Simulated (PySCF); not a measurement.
Gas-phase reaction: 3 SiHCl + SiH4 ⇌ H3SiSiCl3 + 2 SiH2

Energies from PySCF, thermal terms from the rigid-rotor harmonic-oscillator model, ideal gas at 1 bar. † marks an energy on the PBE0/def2-TZVP geometry and frequencies; other levels use their own. MP2 freezes the core. All species are closed-shell singlets. SiHCl, H3SiSiCl3: computed as isolated molecules; such fragments, hydroxides, amides, oligomers or adducts are transient or little studied in the gas. MP2 isn't extrapolated to the basis-set limit; its ΔH°(298 K) is -128.2 kJ in def2-SVP and -130.9 kJ in def2-TZVPP. The harmonic model lacks anharmonicity and excited electronic states, which grow with temperature; levels with a mode under 35 cm⁻¹ are left out. Internal rotation in H3SiSiCl3 is treated as a harmonic vibration of one conformer, which makes the entropy rough.

| level | ΔE electronic, kJ | ΔH°(298 K), kJ | ΔS°(298 K), J/K | ΔG°(1600 K), kJ |
|---|---|---|---|---|
| M06-2X/def2-TZVP† | -109 | -107 | -167 | 133 |
| MP2/def2-SVP† | -130 | -128 | -167 | 112 |
| PBE/def2-TZVP† | -102 | -101 | -167 | 140 |
| PBE0/def2-QZVP† | -119 | -117 | -167 | 123 |
| PBE0/def2-TZVP | -121 | -119 | -167 | 121 |
| ωB97X-V/def2-TZVP† | -135 | -133 | -167 | 107 |
ΔH° is lowest at ωB97X-V/def2-TZVP† and highest at PBE/def2-TZVP†. No reference value is set beside these.
